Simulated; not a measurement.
Re(O)3(Cl) anion (ClO3Re), SMILES [O]=[Re]([Cl])(=[O])=[O] (connectivity only; charge and spin as stated), charge -1, multiplicity 2.

Geometry: B3LYP-D3(BJ)/def2-SVPD. The multiplicity is an assumed one; no other spin state was optimised. The isomer is the one that the SMILES or the coordinates give; other isomers of the formula were not compared. The def2 effective core potentials stand for the cores of Re; spin–orbit coupling is left out.

Two levels are set side by side: PBE/def2-SVPD and CAM-B3LYP/def2-SVPD. Energy differences of separate SCF runs at the same geometry; the states with an electron removed or added have multiplicity 1. Differences are taken from unrounded values.

```tsv
quantity	CAM-B3LYP	PBE	PBE minus CAM-B3LYP
vertical ionisation energy (eV)	3.43	2.73	-0.70
```
